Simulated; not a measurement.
Species: SiF, charge 1, multiplicity 1. 
Geometry from a B3LYP-D3(BJ)/def2-TZVP optimisation:
```xyz
2

Si     0.0000     0.0000    -0.6035
F      0.0000     0.0000     0.9388
```
Charge +1, spin multiplicity 1.

Basis-set convergence of Hartree-Fock and CCSD(T) correlation energies (hartree) with the program. Correlated levels leave the core frozen unless marked. Spin-orbit coupling is left out. No relativistic terms.

```json
[
 {"basis": "def2-SVPD", "functions": "47", "E(HF)": "-387.92960", "E(corr, CCSD(T))": "-0.27585"},
 {"basis": "def2-TZVPPD", "functions": "88", "E(HF)": "-388.16203", "E(corr, CCSD(T))": "-0.34197"},
 {"basis": "def2-QZVPPD", "functions": "142", "E(HF)": "-388.17539", "E(corr, CCSD(T))": "-0.36778"}
]
```

Extrapolating the two largest sets (X = 3 and 4) as X^-3: E(corr) = (64·(-0.36778) - 27·(-0.34197))/37 = -0.3866 Eh, an estimate of the basis-set limit. The largest set recovers 95.1 % of it, the smallest 71.4 %.
